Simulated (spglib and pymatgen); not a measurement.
**NaTbGeO$_{4}$: one structure**

Space group Pnma (No. 62); a = 11.568 Å, b = 6.540 Å, c = 5.342 Å, α = β = γ = 90.00°

| atom | site | symmetry | x | y | z |
|---|---|---|---|---|---|
| Na | 4b | -1 | 0.0000 | 0.0000 | 0.5000 |
| Tb | 4c | .m. | 0.2778 | 0.2500 | 0.4959 |
| Ge | 4c | .m. | 0.0972 | 0.2500 | 0.0551 |
| O | 4c | .m. | 0.4551 | 0.2500 | 0.3252 |
| O | 8d | 1 | 0.1737 | 0.0431 | 0.2078 |
| O | 4c | .m. | 0.1107 | 0.2500 | 0.7294 |

Q: List the spots of the zero-order Laue zone for the beam along [001].

A: one of each Friedel pair, out to 0.60 1/Å (kinematic intensities, thin crystal, no double diffraction; above 0.5 % of the strongest):

```csv
hkl,g (1/Å),d (Å),I (%)
200,0.173,5.784,23
210,0.231,4.333,9.5
2 -1 0,0.231,4.333,9.5
020,0.306,3.270,97
400,0.346,2.892,4.2
220,0.351,2.847,13
2 -2 0,0.351,2.847,13
410,0.378,2.645,24
4 -1 0,0.378,2.645,24
600,0.519,1.928,4.9
610,0.541,1.849,49
6 -1 0,0.541,1.849,49
430,0.574,1.741,26
4 -3 0,0.574,1.741,26
620,0.602,1.661,51
6 -2 0,0.602,1.661,51
```

The structure is the DFT-relaxed one (GGA, GGA+U or r2SCAN) of Materials Project entry mp-16927. Worked out with spglib and pymatgen to 0.01 Å.
